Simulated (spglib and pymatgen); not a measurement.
**FeCu3S4 structure problem**

This cell was written in a non-standard basis with a shifted origin.

```
CELL_PARAMETERS angstrom
      2.61144    -2.61144     5.16774
     -5.22287     0.00000    10.33549
     -2.61144    -2.61144     5.16774
ATOMIC_POSITIONS crystal
  Cu 0.96947 0.81684 0.67167
  Cu 0.71947 0.06684 0.92167
  Cu 0.21947 0.56684 0.42167
  Fe 0.46947 0.31684 0.17167
  S  0.59056 0.95069 0.53782
  S  0.10332 0.43793 0.05058
  S  0.34838 0.19575 0.78000
  S  0.83562 0.68299 0.31828
```

Question: What is the symmetry of this crystal? Give space group, standard cell and sites.

Answer: Tetragonal, point group -42m, Pearson symbol tI16; the primitive cell holds 8 atoms. Sites, in one of the equivalent choices of origin:

Space group I-42m (No. 121); a = b = 5.2229 Å, c = 10.3355 Å, α = β = γ = 90.00°

```json
[
 {"atom": "Fe", "site": "2a", "symmetry": "-42m", "x": "0.0000", "y": "0.0000", "z": "0.0000"},
 {"atom": "Cu", "site": "2b", "symmetry": "-42m", "x": "0.0000", "y": "0.0000", "z": "0.5000"},
 {"atom": "Cu", "site": "4d", "symmetry": "-4..", "x": "0.0000", "y": "0.5000", "z": "0.2500"},
 {"atom": "S", "site": "8i", "symmetry": "..m", "x": "0.2436", "y": "0.2436", "z": "0.1225"}
]
```

Coordinates from mp-1078387 of the Materials Project (computed, not measured). Analysis: spglib and pymatgen, 0.01 Å.
